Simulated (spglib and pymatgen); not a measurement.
Given:

```xyz
10
Lattice="0.0000 5.6445 5.6445 5.6445 0.0000 5.6445 5.6445 5.6445 0.0000" Properties=species:S:1:pos:R:3 pbc="T T T"
Rb     8.4667     8.4667     8.4667
Rb     2.8222     2.8222     2.8222
Li     5.6445     5.6445     5.6445
Ce     0.0000     0.0000     0.0000
Br     2.8938     5.6445     5.6445
Br     8.3951     5.6445     5.6445
Br     5.6445     2.8938     5.6445
Br     5.6445     8.3951     5.6445
Br     5.6445     5.6445     2.8938
Br     5.6445     5.6445     8.3951
```

**Question.** Reduce this cell to its standard setting and name the space group.

**Answer.** Cubic, point group m-3m, Pearson symbol cF40; the primitive cell holds 10 atoms. Sites, in one of the equivalent choices of origin:

Space group Fm-3m (No. 225); a = 11.2889 Å, b = 11.2889 Å, c = 11.2889 Å, α = 90.00°, β = 90.00°, γ = 90.00°

| atom | site | symmetry | x | y | z |
|---|---|---|---|---|---|
| Rb | 8c | -43m | 0.2500 | 0.2500 | 0.2500 |
| Li | 4b | m-3m | 0.5000 | 0.5000 | 0.5000 |
| Ce | 4a | m-3m | 0.0000 | 0.0000 | 0.0000 |
| Br | 24e | 4m.m | 0.0000 | 0.0000 | 0.2563 |

Structure: Materials Project mp-1110712, relaxed with DFT. (spglib and pymatgen; tolerance 0.01 Å.)
